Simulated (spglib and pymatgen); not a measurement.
Data:

```
CELL_PARAMETERS angstrom
      7.71748     0.00000     0.00000
      0.00000     9.73646     0.00000
      0.00000     0.00000     6.62483
ATOMIC_POSITIONS crystal
  Eu 0.17125 0.56728 0.83752
  Eu 0.82875 0.43272 0.16248
  Eu 0.32875 0.43272 0.33752
  Eu 0.67125 0.56728 0.66248
  Eu 0.67125 0.93272 0.66248
  Eu 0.32875 0.06728 0.33752
  Eu 0.82875 0.06728 0.16248
  Eu 0.17125 0.93272 0.83752
  Eu 0.04282 0.75000 0.35978
  Eu 0.95718 0.25000 0.64022
  Eu 0.45718 0.25000 0.85978
  Eu 0.54282 0.75000 0.14022
  Rh 0.38041 0.75000 0.54291
  Rh 0.61959 0.25000 0.45709
  Rh 0.11959 0.25000 0.04291
  Rh 0.88041 0.75000 0.95709
```

Question: Find the space group, the conventional cell and the occupied Wyckoff positions.

Answer: Orthorhombic, point group mmm, Pearson symbol oP16; the primitive cell holds 16 atoms. Sites, in one of the equivalent choices of origin:

Space group Pnma (No. 62); a = 7.717 Å, b = 9.736 Å, c = 6.625 Å, α = β = γ = 90.00°

```tsv
atom	site	symmetry	x	y	z
Eu	8d	1	0.3287	0.0673	0.3375
Eu	4c	.m.	0.0428	0.7500	0.3598
Rh	4c	.m.	0.1196	0.2500	0.0429
```

Coordinates from mp-1189512 of the Materials Project (computed, not measured). Worked out with spglib and pymatgen to 0.01 Å.
